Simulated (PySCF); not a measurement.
Isomers of C2H6N2O. Gas-phase values, no solvent. One relaxed conformer stands for each flexible species; it need not be the lowest. Strings in code marks are SMILES.

The LUMO from two functionals at the same geometries (r2SCAN-D4/def2-TZVP), both in PySCF: PBE-D3(BJ)/def2-TZVP and r2SCAN-D4/def2-TZVP. 

```tsv
species	r2SCAN-D4/def2-TZVP (eV)
`NC/N=C\O`	-0.28
`OCN/C=N/[H]`	-0.45
`NCO/C=N/[H]`	-0.08
`N/C=N/CO` (C–N–C–O torsion 116°, N–C–O–H torsion 46°)	-0.28
```

What does PBE-D3(BJ)/def2-TZVP give for each?


- `NC/N=C\O`: -0.61
- `OCN/C=N/[H]`: -0.69
- `NCO/C=N/[H]`: -0.32
- `N/C=N/CO` (C–N–C–O torsion 116°, N–C–O–H torsion 46°): -0.52
Over these rows, drawn at random from the members with no instability flagged (it was tested for open shells, ions and some series alone), PBE minus r2SCAN-D4: mean -0.27 eV, from -0.33 eV to -0.24 eV.
